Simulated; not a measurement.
The gradient vanishes at this geometry of C4 (point group C2h).

```xyz
4

C      0.0000    -0.0348    -1.9519
C      0.0000     0.1070    -0.6446
C      0.0000    -0.1070     0.6446
C      0.0000     0.0348     1.9519
```
Charge 0, spin multiplicity 1.

Minimum or saddle, according to PBE/def2-TZVP, restricted?

Minimum. Modes (cm⁻¹): 132, 211, 230, 941, 1560, 1979. Another start of this set ends 33.80 kJ/mol lower at this level (planar, 5 bonds (2 C with 2 neighbours, 2 C with 3 neighbours); D2h). The multiplicity was held at 1; other spin states were not compared, and one may lie lower.
